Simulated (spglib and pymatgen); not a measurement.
CuPd₃ in I4/mmm

```cif
data_Cu2Pd6
_chemical_formula_sum 'Cu2 Pd6'
_space_group_name_H-M_alt 'I4/mmm'
_space_group_IT_number 139
_space_group_name_Hall '-I 4 2'
_cell_length_a 3.81064
_cell_length_b 3.81064
_cell_length_c 7.82436
_cell_angle_alpha 90.000
_cell_angle_beta 90.000
_cell_angle_gamma 90.000
loop_
_atom_site_label
_atom_site_type_symbol
_atom_site_symmetry_multiplicity
_atom_site_Wyckoff_symbol
_atom_site_fract_x
_atom_site_fract_y
_atom_site_fract_z
_atom_site_occupancy
Cu1 Cu 2 a 0.00000 0.00000 0.00000 1
Pd1 Pd 4 d 0.00000 0.50000 0.25000 1
Pd2 Pd 2 b 0.00000 0.00000 0.50000 1
```

Task: Describe the stacking of atomic layers parallel to (100) and the surface mesh of an ideal cut.

Result: Surface mesh 3.811 Å × 7.824 Å, angle 90.0°, area 29.82 Å². The stacking repeats (up to a lateral shift) every 1.905 Å. Layers (atoms within 0.1 Å grouped), per mesh:

```json
[
 {"layer": "1", "height (Å)": "0.00", "atoms": "Cu Pd3", "gap to next (Å)": "1.91"}
]
```

Structure: Materials Project mp-1184119, relaxed with DFT. (spglib and pymatgen; tolerance 0.01 Å.)
